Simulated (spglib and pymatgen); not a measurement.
## CuAg₂(NO₃)₄ in P-1

```cif
data_Ag4Cu2N8O24
_chemical_formula_sum 'Cu2 Ag4 N8 O24'
_space_group_name_H-M_alt 'P-1'
_space_group_IT_number 2
_space_group_name_Hall '-P 1'
_cell_length_a 7.73558
_cell_length_b 8.36670
_cell_length_c 8.75110
_cell_angle_alpha 65.551
_cell_angle_beta 86.821
_cell_angle_gamma 86.010
loop_
_space_group_symop_operation_xyz
  'x, y, z'
  '-x, -y, -z'
loop_
_atom_site_label
_atom_site_type_symbol
_atom_site_symmetry_multiplicity
_atom_site_Wyckoff_symbol
_atom_site_fract_x
_atom_site_fract_y
_atom_site_fract_z
_atom_site_occupancy
Cu1 Cu 1 e 0.50000 0.50000 0.00000 1
Cu2 Cu 1 b 0.00000 0.00000 0.50000 1
Ag1 Ag 2 i 0.06940 0.23160 0.99870 1
Ag2 Ag 2 i 0.54420 0.27870 0.53830 1
N1 N 2 i 0.27900 0.64170 0.17780 1
N2 N 2 i 0.40860 0.15760 0.20890 1
N3 N 2 i 0.19790 0.09000 0.70530 1
N4 N 2 i 0.10570 0.63780 0.68370 1
O1 O 2 i 0.28360 0.63220 0.03320 1
O2 O 2 i 0.40910 0.58090 0.26980 1
O3 O 2 i 0.14750 0.71130 0.21870 1
O4 O 2 i 0.35920 0.28930 0.06860 1
O5 O 2 i 0.32720 0.02090 0.25410 1
O6 O 2 i 0.53010 0.17690 0.28590 1
O7 O 2 i 0.93580 0.00390 0.27890 1
O8 O 2 i 0.25680 0.17550 0.55840 1
O9 O 2 i 0.25980 0.09040 0.83320 1
O10 O 2 i 0.15010 0.77920 0.55150 1
O11 O 2 i 0.03060 0.35640 0.23530 1
O12 O 2 i 0.20550 0.50410 0.72000 1
```

Task: How many optical modes are there at Γ, of which symmetry, and which show in IR and Raman spectra?

Result: Point group -1, 38 atoms in the primitive cell, 114 modes. Γ = 54Ag + 60Au. Acoustic: 3Au. IR active: 57Au. Raman active: 54Ag. Silent: none. (Labels as in phonopy's character tables, standard setting.)

Structure: Materials Project mp-1202008, relaxed with DFT. By spglib and pymatgen, symprec 0.01 Å.
